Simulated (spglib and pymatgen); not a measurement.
Space group Fddd, origin choice 1 (No. 70); a = 6.0758 Å, b = 11.5731 Å, c = 17.1642 Å, α = 90.00°, β = 90.00°, γ = 90.00°

| atom | site | symmetry | x | y | z |
|---|---|---|---|---|---|
| K | 16g | ..2 | 0.0000 | 0.0000 | 0.3912 |
| K | 8a | 222 | 0.0000 | 0.0000 | 0.0000 |
| Fe | 16g | ..2 | 0.0000 | 0.0000 | 0.1919 |
| O | 16c | -1 | 0.1250 | 0.1250 | 0.1250 |
| O | 16f | .2. | 0.0000 | 0.3180 | 0.0000 |

How many optical modes are there at Γ, of which symmetry, and which show in IR and Raman spectra?

Point group mmm, 18 atoms in the primitive cell, 54 modes. Γ = 3Ag + 5B1g + 6B2g + 7B3g + 6Au + 8B1u + 9B2u + 10B3u. Acoustic: B1u + B2u + B3u. IR active: 7B1u + 8B2u + 9B3u. Raman active: 3Ag + 5B1g + 6B2g + 7B3g. Silent: 6Au. (Labels as in phonopy's character tables, standard setting.)

Structure: Materials Project mp-18865, relaxed with DFT. Analysis: spglib and pymatgen, 0.01 Å.
